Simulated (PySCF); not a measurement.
Gas-phase reaction: GeF3 + S ⇌ GeS + 3 F

Energies from PySCF, thermal terms from the rigid-rotor harmonic-oscillator model, ideal gas at 1 bar. † marks an energy on the PBE0/def2-TZVP geometry and frequencies; other levels use their own. 6-31G* has spherical d functions here. Open shells (unrestricted): GeF3 (multiplicity 2), S (multiplicity 3, electronic degeneracy 9), F (multiplicity 2, electronic degeneracy 6); the rest are closed-shell singlets. Spin-orbit splitting is ignored; it lowers the true energy and changes the entropy of S, F. B3LYP is the form with VWN-RPA correlation. Ge: all electrons, no relativistic terms. GeF3: computed as isolated molecules; such fragments, hydroxides, amides, oligomers or adducts are transient or little studied in the gas. The harmonic model lacks anharmonicity and excited electronic states, which grow with temperature; levels with a mode under 35 cm⁻¹ are left out.

ΔH° and ΔS° at 298 K: B3LYP/6-31G* 799 kJ, 246 J/K; B3LYP/def2-TZVP† 800 kJ, 247 J/K; BLYP/def2-TZVP† 821 kJ, 247 J/K.

### Question
With the heat capacities included, give log10 K (1 bar) at 500, 600, 800, 1200, 1400 K from B3LYP/6-31G*, B3LYP/def2-TZVP†, BLYP/def2-TZVP†.

### Answer
```csv
T (K),B3LYP/6-31G*,B3LYP/def2-TZVP†,BLYP/def2-TZVP†
500,-70.6,-70.6,-72.8
600,-56.7,-56.7,-58.5
800,-39.3,-39.3,-40.6
1200,-21.9,-21.8,-22.7
1400,-16.9,-16.9,-17.6
```
